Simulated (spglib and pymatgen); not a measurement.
This cell was written in a non-standard basis with a shifted origin.

```yaml
crystal:
  lattice:
    - [3.35939, -3.33913, 0.73066]
    - [1.32185, 0.82633, -2.30116]
    - [1.39543, 3.42762, -1.32479]
  atoms:
    - { symbol: H, position: [0.25132, 0.34949, 0.54300] }
    - { symbol: Li, position: [0.75132, 0.84949, 0.04300] }
    - { symbol: Pd, position: [0.25132, 0.34949, 0.04300] }
```

Task: What is the symmetry of this crystal? Give space group, standard cell and sites.

Result: Tetragonal, point group 4/mmm, Pearson symbol tP3; the primitive cell holds 3 atoms. Sites, in one of the equivalent choices of origin:

Space group P4/mmm (No. 123); a = b = 2.779 Å, c = 3.904 Å, α = β = γ = 90.00°

```tsv
atom	site	symmetry	x	y	z
Li	1d	4/mmm	0.5000	0.5000	0.5000
H	1c	4/mmm	0.5000	0.5000	0.0000
Pd	1a	4/mmm	0.0000	0.0000	0.0000
```

Coordinates from mp-1018133 of the Materials Project (computed, not measured). (spglib and pymatgen; tolerance 0.01 Å.)
